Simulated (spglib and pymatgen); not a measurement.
Cs$_{2}$LiInF$_{6}$ in Fm-3m

Space group Fm-3m (No. 225); a = b = c = 8.8611 Å, α = β = γ = 90.00°

```tsv
atom	site	symmetry	x	y	z
Cs	8c	-43m	0.2500	0.2500	0.2500
Li	4b	m-3m	0.5000	0.5000	0.5000
In	4a	m-3m	0.0000	0.0000	0.0000
F	24e	4m.m	0.0000	0.0000	0.2411
```

Task: Expand the sites to the full conventional cell.

Result: 40 atoms, in fractional coordinates:

```tsv
atom	x	y	z
Cs	0.2500	0.2500	0.2500
Cs	0.2500	0.2500	0.7500
Cs	0.2500	0.7500	0.2500
Cs	0.2500	0.7500	0.7500
Cs	0.7500	0.2500	0.2500
Cs	0.7500	0.2500	0.7500
Cs	0.7500	0.7500	0.2500
Cs	0.7500	0.7500	0.7500
Li	0.0000	0.0000	0.5000
Li	0.0000	0.5000	0.0000
Li	0.5000	0.0000	0.0000
Li	0.5000	0.5000	0.5000
In	0.0000	0.0000	0.0000
In	0.0000	0.5000	0.5000
In	0.5000	0.0000	0.5000
In	0.5000	0.5000	0.0000
F	0.0000	0.0000	0.2411
F	0.0000	0.0000	0.7589
F	0.0000	0.2411	0.0000
F	0.0000	0.2589	0.5000
F	0.0000	0.5000	0.2589
F	0.0000	0.5000	0.7411
F	0.0000	0.7411	0.5000
F	0.0000	0.7589	0.0000
F	0.2411	0.0000	0.0000
F	0.2411	0.5000	0.5000
F	0.2589	0.0000	0.5000
F	0.2589	0.5000	0.0000
F	0.5000	0.0000	0.2589
F	0.5000	0.0000	0.7411
F	0.5000	0.2411	0.5000
F	0.5000	0.2589	0.0000
F	0.5000	0.5000	0.2411
F	0.5000	0.5000	0.7589
F	0.5000	0.7411	0.0000
F	0.5000	0.7589	0.5000
F	0.7411	0.0000	0.5000
F	0.7411	0.5000	0.0000
F	0.7589	0.0000	0.0000
F	0.7589	0.5000	0.5000
```

The structure is the DFT-relaxed one (GGA, GGA+U or r2SCAN) of Materials Project entry mp-1113016. By spglib and pymatgen, symprec 0.01 Å.
